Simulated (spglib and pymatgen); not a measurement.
## ZnCu2GeTe4: one structure

An unreduced description of a crystal follows.

```
CELL_PARAMETERS angstrom
      1.10660    -5.37651     2.71543
      2.28324   -11.02159    -2.03535
      6.28274    -3.34325    -2.27403
ATOMIC_POSITIONS crystal
  Cu 0.74618 0.99967 0.05623
  Cu 0.74618 0.24967 0.30623
  Ge 0.74618 0.74967 0.80623
  Te 0.00483 0.62520 0.18332
  Te 0.98909 0.88385 0.41943
  Te 0.98229 0.12676 0.68176
  Te 0.00851 0.36287 0.94041
  Zn 0.74618 0.49967 0.55623
```

Reduce this cell to its standard setting and name the space group.

Tetragonal, point group -4, Pearson symbol tI16; the primitive cell holds 8 atoms. Sites, in one of the equivalent choices of origin:

Space group I-4 (No. 82); a = b = 6.124 Å, c = 12.177 Å, α = β = γ = 90.00°

```tsv
atom	site	symmetry	x	y	z
Zn	2c	-4..	0.0000	0.5000	0.2500
Cu	2a	-4..	0.0000	0.0000	0.0000
Cu	2d	-4..	0.5000	0.0000	0.2500
Ge	2b	-4..	0.0000	0.0000	0.5000
Te	8g	1	0.2605	0.2508	0.3737
```

Structure: Materials Project mp-1078420, relaxed with DFT. By spglib and pymatgen, symprec 0.01 Å.
